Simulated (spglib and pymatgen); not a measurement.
Film: Ca3GeN, Pm-3m (No. 221), a = b = c = 4.8042 Å, α = β = γ = 90.00°.

Substrate: InP, F-43m (No. 216), a = b = c = 5.9039 Å, α = β = γ = 90.00°; face (110).

Q: Find a small coincidence cell for low-index faces of Ca3GeN on InP (110), and its misfit.

A: One answer among several that fit: lattice matching after Zur and McGill, cells up to 250 Å², about 3 % in length and 1 % in angle, strain as put on the film; geometry alone, chemistry at the interface ignored.

| film face | film meshes | substrate meshes | area (Å²) | side 1 (Å) | side 2 (Å) | angle (°) | strain 1 (%) | strain 2 (%) |
|---|---|---|---|---|---|---|---|---|
| (001) | none | – | – | – | – | – | – | – |
| (110) | 3 | 4 | 98.6 | 8.35 | 11.81 | 90.0 | +0.3 | +0.3 |
| (111) | 5 | 8 | 197.2 | 11.81 | 17.71 | 70.5 | +0.3 | -1.5 |
| (211) | none | – | – | – | – | – | – | – |

InP: Coordinates from mp-20351 of the Materials Project (computed, not measured).

Coordinates from mp-11822 of the Materials Project (computed, not measured). Worked out with spglib and pymatgen to 0.01 Å.
